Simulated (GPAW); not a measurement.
**2H-VOS monolayer: work function by functional and basis**

Wanted: work functions and dipole of 2H-VOS monolayer, with the cost of each level.

Main program and level: GPAW 26.7.0; GPAW, PAW setups; layer in a repeated cell with vacuum, relaxation of atoms and in-plane cell, in the first sound run; inputs show where later runs differ.

### Step 1. Set-up

The cell holds 3 atoms: 1 S, 1 V and 1 O. Cell: a = 2.993 Å, b = 2.993 Å, c = 16.849 Å, α = 90.0°, β = 90.0°, γ = 120.0°. Vacuum lies along c.

Structure file:

```cif
data_structure
_symmetry_space_group_name_H-M 'P 1'
_symmetry_Int_Tables_number 1
_cell_length_a 2.9927
_cell_length_b 2.9927
_cell_length_c 16.8489
_cell_angle_alpha 90.000
_cell_angle_beta 90.000
_cell_angle_gamma 120.000
_cell_volume 130.69
loop_
_atom_site_label
_atom_site_type_symbol
_atom_site_fract_x
_atom_site_fract_y
_atom_site_fract_z
_atom_site_occupancy
S1 S 0.33333 0.66667 0.41546 1
V2 V 0.00000 0.00000 0.51830 1
O3 O 0.33333 0.66667 0.58454 1
```

### Step 2. Relaxation

Forces are removed first; all later runs use this geometry.

File run.py:

```python
import json
import numpy as np
from ase import Atoms
from ase.filters import FrechetCellFilter
from ase.optimize import BFGS
from gpaw import GPAW, PW

slab = Atoms(
    ['S', 'V', 'O'],
    positions=[
        [-0.00000, 1.72784, 7.00000],
        [0.00000, 0.00000, 8.73273],
        [-0.00000, 1.72784, 9.84889]],
    cell=[[2.99271, 0.0, 0.0], [-1.49636, 2.59177, 0.0], [0.0, 0.0, 16.8489]],
    pbc=[True, True, True],
    magmoms=[0.0, 1.0, 0.0])

slab.calc = GPAW(mode=PW(600), xc='PBE', kpts={'size': (12, 12, 1), 'gamma': True},
                 occupations={'name': 'fermi-dirac', 'width': 0.05}, nbands='160%',
                 convergence={'density': 1e-05}, maxiter=200,
                 symmetry={'tolerance': 1e-3}, txt='slab.txt')
result = {}
# The in-plane cell is free; stress needs a cell that repeats along all three vectors
path = []
opt = BFGS(FrechetCellFilter(slab, mask=[1, 1, 0, 0, 0, 1]), maxstep=0.2)
opt.attach(lambda: path.append((slab.get_potential_energy(), slab.positions.tolist(), slab.get_forces().tolist())))
result['relaxed'] = bool(opt.run(fmax=0.02, steps=45))
result['path'] = path
result['cell'] = slab.cell.tolist()
print('in-plane lattice', slab.cell.cellpar().round(4)[[0, 1, 5]])
energy = slab.get_potential_energy()
fermi = slab.calc.get_fermi_level()
v = slab.calc.get_electrostatic_potential().mean((0, 1)) - fermi
n = slab.calc.get_pseudo_density().mean((0, 1))
L = slab.cell[2, 2]
z = np.arange(len(v)) * L / len(v)
low, high = slab.positions[:, 2].min(), slab.positions[:, 2].max()
below, above = np.interp([low - 4.8, high + 4.8], z, v)
slopes = [np.interp(x, z, np.gradient(v, z)) for x in (low - 4.8, high + 4.8)]
eps = np.array([[slab.calc.get_eigenvalues(k, s) for k in range(len(slab.calc.get_ibz_k_points()))]
                for s in range(slab.calc.get_number_of_spins())]) - fermi
top, bottom = eps[eps < 0].max(), eps[eps > 0].min()
dipole = slab.get_dipole_moment()[2]
print(f'energy {energy:.4f} eV, Fermi level {fermi:.4f} eV, dipole {dipole:.5f} e A')
print(f'potential 4.8 A off the faces, from the Fermi level: lower {below:.4f} eV, upper {above:.4f} eV')
print(f'slope of the potential there: lower {slopes[0]:.5f}, upper {slopes[1]:.5f} eV/A')
print(f'nearest levels on the mesh: {top:.4f} and {bottom:.4f} eV')
print('magnetic moment', round(slab.get_magnetic_moment(), 3))
result.update(energy=energy, fermi=fermi, dipole=dipole, below=below, above=above, slopes=slopes, edges=[top, bottom],
              z=z.tolist(), v=v.tolist(), n=n.tolist(), positions=slab.positions.tolist(),
              forces=slab.get_forces(apply_constraint=False).tolist(), moments=slab.get_magnetic_moments().tolist())
json.dump(result, open('result.json', 'w'))
```

Launch:

```console
> OMP_NUM_THREADS=1 OPENBLAS_NUM_THREADS=1 python run.py
```

Log:

```text
Step          Energy          fmax
BFGS:    0      -21.716782        2.398490
BFGS:    1      -21.852836        1.760662
BFGS:    2      -21.997660        0.601887
BFGS:    3      -22.012434        0.206773
BFGS:    4      -22.013169        0.097022
BFGS:    5      -22.013163        0.002733
in-plane lattice [  2.9424   2.9425 120.    ]
energy -22.0043 eV, Fermi level -1.8389 eV, dipole -0.05242 e A
potential 4.8 A off the faces, from the Fermi level: lower 5.7516 eV, upper 6.0986 eV
slope of the potential there: lower -0.07514, upper -0.07474 eV/A
nearest levels on the mesh: -0.1038 and 0.0047 eV
magnetic moment 0.719
```

Run time: 6.5 min. Hardware: 1 thread of Arm Neoverse V2, shared host; peak memory 0.36 GiB.

This step gave:

```yaml
dipole_along_the_normal: -0.05242 e·Å
levels_nearest_the_fermi_level_on_the_mesh: -0.1038, 0.004700 eV from the Fermi level
site_moments: -0.03662, 0.5995, 0.03786 μB
sum_of_the_site_moments: 0.6007 μB
```

Table of electrostatic potential energy of an electron (without an applied field's), less the Fermi level, planar mean by z:

```tsv
z (Å)	electrostatic potential energy of an electron (without an applied field's), less the Fermi level, planar mean (eV)
0	5.92
1	5.85
2	5.77
3	5.70
4	5.62
5	5.48
6	3.68
7	-21.1
8	-5.20
9	-15.0
10	-4.16
11	6.11
12	6.28
13	6.21
14	6.14
15	6.06
16	5.99
```

The pseudo valence density, planar mean by z:

```tsv
z (Å)	pseudo valence density, planar mean (e/Å³)
4.0	1.7e-4
4.5	8.5e-4
5.0	0.00422
5.5	0.0212
6.0	0.101
6.5	0.351
7.0	0.439
7.5	0.546
8.0	0.460
8.5	1.42
9.0	1.50
9.5	0.927
10.0	0.717
10.5	0.138
11.0	0.0201
11.5	0.00309
12.0	5.0e-4
12.5	8.5e-5
```

Site moment by atom:

```tsv
atom	site moment (μB)
S1	-0.037
V2	0.599
O3	0.038
```

The relaxation lowered the energy of the cell by 0.293 eV (energies extrapolated to zero smearing; the optimiser's log prints free energies). The largest force left on a free atom is 0.0025 eV/Å.

### Step 3. Plane waves, PBE

The work function is the vacuum plateau of the electrostatic potential less the Fermi level; a dipole layer lets the two faces have plateaus of their own.

This step: GPAW, PAW setups; slab in vacuum (GPAW 26.7.0).

The cell differs from the one that the last finished run ended in (c 16.849 → 16.619 Å).

run.py: that of step 2 with these lines changed.

```diff
@@ -3,4 +3,2 @@
 from ase import Atoms
-from ase.filters import FrechetCellFilter
-from ase.optimize import BFGS
 from gpaw import GPAW, PW
@@ -10,22 +8,15 @@
     positions=[
-        [-0.00000, 1.72784, 7.00000],
-        [0.00000, 0.00000, 8.73273],
-        [-0.00000, 1.72784, 9.84889]],
-    cell=[[2.99271, 0.0, 0.0], [-1.49636, 2.59177, 0.0], [0.0, 0.0, 16.8489]],
-    pbc=[True, True, True],
+        [-0.00000, 1.69882, 7.00000],
+        [0.00000, 0.00000, 8.63223],
+        [-0.00000, 1.69882, 9.61940]],
+    cell=[[2.94244, -0.0, 0.0], [-1.47123, 2.54824, 0.0], [0.0, 0.0, 16.6194]],
+    pbc=[True, True, False],
     magmoms=[0.0, 1.0, 0.0])
 
-slab.calc = GPAW(mode=PW(600), xc='PBE', kpts={'size': (12, 12, 1), 'gamma': True},
+slab.calc = GPAW(mode=PW(500), xc='PBE', kpts={'size': (12, 12, 1), 'gamma': True},
                  occupations={'name': 'fermi-dirac', 'width': 0.05}, nbands='160%',
                  convergence={'density': 1e-05}, maxiter=200,
+                 poissonsolver={'dipolelayer': 'xy'},
                  symmetry={'tolerance': 1e-3}, txt='slab.txt')
 result = {}
-# The in-plane cell is free; stress needs a cell that repeats along all three vectors
-path = []
-opt = BFGS(FrechetCellFilter(slab, mask=[1, 1, 0, 0, 0, 1]), maxstep=0.2)
-opt.attach(lambda: path.append((slab.get_potential_energy(), slab.positions.tolist(), slab.get_forces().tolist())))
-result['relaxed'] = bool(opt.run(fmax=0.02, steps=45))
-result['path'] = path
-result['cell'] = slab.cell.tolist()
-print('in-plane lattice', slab.cell.cellpar().round(4)[[0, 1, 5]])
 energy = slab.get_potential_energy()
```

Log:

```text
energy -21.6569 eV, Fermi level -1.7921 eV, dipole -0.03887 e A
potential 4.8 A off the faces, from the Fermi level: lower 5.4679 eV, upper 6.4134 eV
slope of the potential there: lower 0.00084, upper 0.00113 eV/A
nearest levels on the mesh: -0.1007 and 0.0057 eV
magnetic moment 0.718
```

It took 45 s on 1 thread; peak memory 0.24 GiB.

This step gave:

| Quantity | Value |
| --- | --- |
| dipole along the normal | -0.03887 e·Å |
| levels nearest the Fermi level on the mesh | -0.1007, 0.005729 eV from the Fermi level |
| upper work function | 6.413 eV |
| lower work function | 5.468 eV |
| site moments | -0.03636, 0.5978, 0.03810 μB |
| sum of the site moments | 0.5996 μB |

The electrostatic potential energy of an electron (without an applied field's), less the Fermi level, planar mean by z:

```tsv
z (Å)	electrostatic potential energy of an electron (without an applied field's), less the Fermi level, planar mean (eV)
0.0	5.94
0.5	5.47
1.0	5.47
1.5	5.47
2.0	5.47
2.5	5.47
3.0	5.47
3.5	5.47
4.0	5.46
4.5	5.45
5.0	5.36
5.5	4.95
6.0	2.92
6.5	-6.18
7.0	-22.7
7.5	-8.14
8.0	-6.54
8.5	-17.1
9.0	-12.9
9.5	-12.2
10.0	-0.833
10.5	5.33
11.0	6.24
11.5	6.38
12.0	6.41
12.5	6.41
13.0	6.41
13.5	6.41
14.0	6.41
14.5	6.41
15.0	6.41
15.5	6.41
16.0	6.41
16.5	6.11
```

Table of pseudo valence density, planar mean by z:

```tsv
z (Å)	pseudo valence density, planar mean (e/Å³)
0.00	0
0.55	0
1.11	0
1.66	0
2.22	0
2.77	6.1e-6
3.32	3.0e-5
3.88	1.7e-4
4.62	0.00172
5.17	0.0101
5.72	0.0598
6.28	0.282
6.83	0.452
7.39	0.554
7.94	0.458
8.49	1.79
9.05	1.04
9.60	1.01
10.16	0.322
10.71	0.0376
11.26	0.00456
11.82	5.9e-4
12.56	4.6e-5
13.11	8.0e-6
13.66	0
14.22	0
14.77	0
15.33	0
15.88	0
16.43	0
```

The potential is flat to 0.001 eV/Å where it is read, so the vacuum is wide enough.

### Step 4. Self-consistent run: xc = "revPBE"

The same geometry under revPBE, to see how far the functional moves the levels against the vacuum.

run.py: that of step 3 with these lines changed.

```diff
@@ -15,3 +15,3 @@
 
-slab.calc = GPAW(mode=PW(500), xc='PBE', kpts={'size': (12, 12, 1), 'gamma': True},
+slab.calc = GPAW(mode=PW(500), xc='revPBE', kpts={'size': (12, 12, 1), 'gamma': True},
                  occupations={'name': 'fermi-dirac', 'width': 0.05}, nbands='160%',
```

Log:

```text
energy -20.6300 eV, Fermi level -1.6567 eV, dipole -0.03754 e A
potential 4.8 A off the faces, from the Fermi level: lower 5.3387 eV, upper 6.2521 eV
slope of the potential there: lower 0.00083, upper 0.00113 eV/A
nearest levels on the mesh: -0.1402 and 0.0107 eV
magnetic moment 0.73
```

Elapsed: 44 s, on 1 thread; peak memory 0.24 GiB.

Numbers from this step:

* dipole along the normal: -0.03754 e·Å
* levels nearest the Fermi level on the mesh: -0.1402, 0.01073 eV from the Fermi level
* upper work function: 6.252 eV
* lower work function: 5.339 eV
* site moments: -0.04098, 0.6167, 0.03616 μB
* sum of the site moments: 0.6119 μB

Table of electrostatic potential energy of an electron (without an applied field's), less the Fermi level, planar mean by z:

z (Å), electrostatic potential energy of an electron (without an applied field's), less the Fermi level, planar mean (eV) and a bar from the least value:
```
        0        5.8 ##############################
        1        5.3 #############################
        2        5.3 #############################
        3        5.3 #############################
        4        5.3 #############################
        5        5.2 #############################
        6        2.8 ##########################
        7      -22.8 
        8       -6.6 #################
        9      -13.0 ##########
       10       -1.0 #######################
       11        6.1 ##############################
       12        6.2 ##############################
       13        6.3 ##############################
       14        6.3 ##############################
       15        6.3 ##############################
       16        6.3 ##############################
```

Pseudo valence density, planar mean against z:

```tsv
z (Å)	pseudo valence density, planar mean (e/Å³)
0.00	0
0.37	0
0.92	0
1.29	0
1.85	0
2.22	0
2.59	3.3e-6
3.14	1.8e-5
3.51	5.5e-5
4.06	3.0e-4
4.43	9.5e-4
4.80	0.00302
5.36	0.0180
5.72	0.0595
6.28	0.283
6.65	0.470
7.02	0.439
7.57	0.512
7.94	0.458
8.49	1.79
8.86	1.57
9.42	0.945
9.79	0.868
10.16	0.323
10.71	0.0372
11.08	0.00915
11.63	0.00121
12.00	3.2e-4
12.37	8.4e-5
12.93	1.2e-5
13.30	4.7e-6
13.85	0
14.22	0
14.59	0
15.14	0
15.51	0
16.07	0
16.43	0
```

Force by atom:

```tsv
atom	x (eV/Å)	y (eV/Å)	z (eV/Å)	size
S1	0.000	0.000	-0.178	0.178
V2	0.000	0.000	-0.131	0.131
O3	0.000	0.000	0.292	0.292
```

The upper face's work function is 6.252 eV, against 6.413 eV in the first plane-wave PBE run at this geometry.

### Step 5. Self-consistent run: xc = "LDA"

The same geometry under LDA, to see how far the functional moves the levels against the vacuum.

run.py: that of step 4 with these lines changed.

```diff
@@ -15,3 +15,3 @@
 
-slab.calc = GPAW(mode=PW(500), xc='revPBE', kpts={'size': (12, 12, 1), 'gamma': True},
+slab.calc = GPAW(mode=PW(500), xc='LDA', kpts={'size': (12, 12, 1), 'gamma': True},
                  occupations={'name': 'fermi-dirac', 'width': 0.05}, nbands='160%',
```

Log:

```text
energy -24.1820 eV, Fermi level -2.2149 eV, dipole -0.04174 e A
potential 4.8 A off the faces, from the Fermi level: lower 5.8539 eV, upper 6.8689 eV
slope of the potential there: lower 0.00083, upper 0.00113 eV/A
nearest levels on the mesh: -0.0226 and 0.0023 eV
magnetic moment 0.565
```

It took 41 s on 1 thread; peak memory 0.23 GiB.

This step gave:

* dipole along the normal: -0.04174 e·Å
* levels nearest the Fermi level on the mesh: -0.02260, 0.002251 eV from the Fermi level
* upper work function: 6.869 eV
* lower work function: 5.854 eV
* site moments: -0.01760, 0.4529, 0.03180 μB
* sum of the site moments: 0.4671 μB

The electrostatic potential energy of an electron (without an applied field's), less the Fermi level, planar mean by z:

```tsv
z (Å)	electrostatic potential energy of an electron (without an applied field's), less the Fermi level, planar mean (eV)
0.0	6.36
0.5	5.85
1.0	5.85
1.5	5.85
2.0	5.85
2.5	5.85
3.0	5.85
3.5	5.85
4.0	5.85
4.5	5.83
5.0	5.75
5.5	5.32
6.0	3.26
6.5	-5.86
7.0	-22.3
7.5	-7.75
8.0	-6.06
8.5	-16.6
9.0	-12.4
9.5	-11.7
10.0	-0.412
10.5	5.79
11.0	6.70
11.5	6.84
12.0	6.86
12.5	6.87
13.0	6.87
13.5	6.87
14.0	6.87
14.5	6.87
15.0	6.87
15.5	6.87
16.0	6.87
16.5	6.54
```

The upper face's work function is 6.869 eV, against 6.413 eV in the first plane-wave PBE run at this geometry.

### Step 6. Self-consistent run: xc = "vdW-DF2"

The same geometry under vdW-DF2, to see how far the functional moves the levels against the vacuum (the van der Waals functionals take revPBE setups).

run.py: that of step 5 with these lines changed.

```diff
@@ -15,3 +15,3 @@
 
-slab.calc = GPAW(mode=PW(500), xc='LDA', kpts={'size': (12, 12, 1), 'gamma': True},
+slab.calc = GPAW(mode=PW(500), xc='vdW-DF2', kpts={'size': (12, 12, 1), 'gamma': True},
                  occupations={'name': 'fermi-dirac', 'width': 0.05}, nbands='160%',
```

Log:

```text
energy -102.4506 eV, Fermi level -2.1047 eV, dipole -0.04536 e A
potential 4.8 A off the faces, from the Fermi level: lower 5.8049 eV, upper 6.9071 eV
slope of the potential there: lower 0.00078, upper 0.00114 eV/A
nearest levels on the mesh: -0.1068 and 0.0144 eV
magnetic moment 0.72
```

Elapsed: 59 s, on 1 thread; peak memory 0.36 GiB.

This step gave:

- dipole along the normal: -0.04536 e·Å
- levels nearest the Fermi level on the mesh: -0.1068, 0.01437 eV from the Fermi level
- upper work function: 6.907 eV
- lower work function: 5.805 eV
- site moments: -0.03798, 0.6031, 0.04179 μB
- sum of the site moments: 0.6069 μB

The upper face's work function is 6.907 eV, against 6.413 eV in the first plane-wave PBE run at this geometry.

### Step 7. Self-consistent run: xc = "RPBE"

The same geometry under RPBE, to see how far the functional moves the levels against the vacuum.

run.py: that of step 6 with these lines changed.

```diff
@@ -15,3 +15,3 @@
 
-slab.calc = GPAW(mode=PW(500), xc='vdW-DF2', kpts={'size': (12, 12, 1), 'gamma': True},
+slab.calc = GPAW(mode=PW(500), xc='RPBE', kpts={'size': (12, 12, 1), 'gamma': True},
                  occupations={'name': 'fermi-dirac', 'width': 0.05}, nbands='160%',
```

Log:

```text
energy -20.4513 eV, Fermi level -1.6349 eV, dipole -0.03736 e A
potential 4.8 A off the faces, from the Fermi level: lower 5.3265 eV, upper 6.2356 eV
slope of the potential there: lower 0.00083, upper 0.00113 eV/A
nearest levels on the mesh: -0.1530 and 0.0122 eV
magnetic moment 0.733
```

It took 44 s on 1 thread; peak memory 0.24 GiB.

This step gave:

| Property | Result |
| --- | --- |
| dipole along the normal | -0.03736 e·Å |
| levels nearest the Fermi level on the mesh | -0.1530, 0.01216 eV from the Fermi level |
| upper work function | 6.236 eV |
| lower work function | 5.326 eV |
| site moments | -0.04256, 0.6224, 0.03541 μB |
| sum of the site moments | 0.6152 μB |

The upper face's work function is 6.236 eV, against 6.413 eV in the first plane-wave PBE run at this geometry.

### Step 8. OptPBE vdW: xc = "optPBE-vdW"

The same geometry under optPBE-vdW, to see how far the functional moves the levels against the vacuum (the van der Waals functionals take revPBE setups).

run.py: that of step 7 with these lines changed.

```diff
@@ -15,3 +15,3 @@
 
-slab.calc = GPAW(mode=PW(500), xc='RPBE', kpts={'size': (12, 12, 1), 'gamma': True},
+slab.calc = GPAW(mode=PW(500), xc='optPBE-vdW', kpts={'size': (12, 12, 1), 'gamma': True},
                  occupations={'name': 'fermi-dirac', 'width': 0.05}, nbands='160%',
```

Log:

```text
energy -37.4725 eV, Fermi level -1.9872 eV, dipole -0.04092 e A
potential 4.8 A off the faces, from the Fermi level: lower 5.6873 eV, upper 6.6825 eV
slope of the potential there: lower 0.00083, upper 0.00116 eV/A
nearest levels on the mesh: -0.0828 and 0.0227 eV
magnetic moment 0.71
```

Wall time 54 s (1 thread); peak memory 0.36 GiB.

Numbers from this step:

```
dipole along the normal                    : -0.04092 e·Å
levels nearest the Fermi level on the mesh : -0.08275, 0.02270 eV from the Fermi level
upper work function                        : 6.682 eV
lower work function                        : 5.687 eV
site moments                               : -0.03744, 0.5973, 0.03753 μB
sum of the site moments                    : 0.5974 μB
```

The upper face's work function is 6.682 eV, against 6.413 eV in the first plane-wave PBE run at this geometry.

### Step 9. Real-space grid: mode = "fd"

A real-space grid is a second complete basis, so it checks the plane-wave result.

run.py: that of step 8 with these lines changed.

```diff
@@ -3,3 +3,3 @@
 from ase import Atoms
-from gpaw import GPAW, PW
+from gpaw import GPAW
 
@@ -15,3 +15,3 @@
 
-slab.calc = GPAW(mode=PW(500), xc='optPBE-vdW', kpts={'size': (12, 12, 1), 'gamma': True},
+slab.calc = GPAW(mode='fd', h=0.18, xc='PBE', kpts={'size': (12, 12, 1), 'gamma': True},
                  occupations={'name': 'fermi-dirac', 'width': 0.05}, nbands='160%',
```

Log:

```text
energy -22.1769 eV, Fermi level -5.9442 eV, dipole -0.03951 e A
potential 4.8 A off the faces, from the Fermi level: lower 5.4681 eV, upper 6.4203 eV
slope of the potential there: lower -0.00005, upper 0.00001 eV/A
nearest levels on the mesh: -0.1025 and 0.0054 eV
magnetic moment 0.718
```

The job ended after 2.4 min (1 thread; peak memory 0.55 GiB).

Numbers from this step:

| Item | Value |
| --- | --- |
| dipole along the normal | -0.03951 e·Å |
| levels nearest the Fermi level on the mesh | -0.1025, 0.005371 eV from the Fermi level |
| upper work function | 6.420 eV |
| lower work function | 5.468 eV |
| site moments | -0.03652, 0.5987, 0.03815 μB |
| sum of the site moments | 0.6003 μB |

Table of electrostatic potential energy of an electron (without an applied field's), less the Fermi level, planar mean by z:

```tsv
z (Å)	electrostatic potential energy of an electron (without an applied field's), less the Fermi level, planar mean (eV)
0	5.94
1	5.47
2	5.47
3	5.47
4	5.46
5	5.36
6	2.90
7	-22.6
8	-6.54
9	-12.9
10	-0.808
11	6.25
12	6.42
13	6.42
14	6.42
15	6.42
16	6.42
```

The upper face's work function is 6.420 eV, against 6.413 eV in the first plane-wave PBE run at this geometry.

(Part 1 of 2 ends here.)

[Logs are printed without paths, hosts, clocks, repeated set-up lines and the standing remarks that a program may print on its own settings, such as how far it seeks lower states.]

[Hosts, paths, dates, database ids (printed as entryN), source tags and the programs' standing remarks are cut or masked in the printed files.]
